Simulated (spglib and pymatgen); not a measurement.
Space group P-62c (No. 190); a = b = 7.3515 Å, c = 7.4061 Å, α = β = 90.00°, γ = 120.00°

```json
[
 {"atom": "Zr", "site": "6h", "symmetry": "m..", "x": "0.4045", "y": "0.0189", "z": "0.2500"},
 {"atom": "Sn", "site": "6g", "symmetry": ".2.", "x": "0.2704", "y": "0.2704", "z": "0.0000"},
 {"atom": "Ir", "site": "4f", "symmetry": "3..", "x": "0.3333", "y": "0.6667", "z": "0.0385"},
 {"atom": "Ir", "site": "2b", "symmetry": "-6..", "x": "0.0000", "y": "0.0000", "z": "0.2500"}
]
```

Problem. Decompose the zone-centre vibrations into irreducible representations and say which are IR or Raman active.

Solution. Point group -6m2, 18 atoms in the primitive cell, 54 modes. Γ = 4A1' + 5A2' + 11E' + 4A1'' + 5A2'' + 7E''. Acoustic: E' + A2''. IR active: 10E' + 4A2''. Raman active: 4A1' + 10E' + 7E''. Silent: 5A2' + 4A1''. (Labels as in phonopy's character tables, standard setting.)

The structure is the DFT-relaxed one (GGA, GGA+U or r2SCAN) of Materials Project entry mp-607139. Worked out with spglib and pymatgen to 0.01 Å.
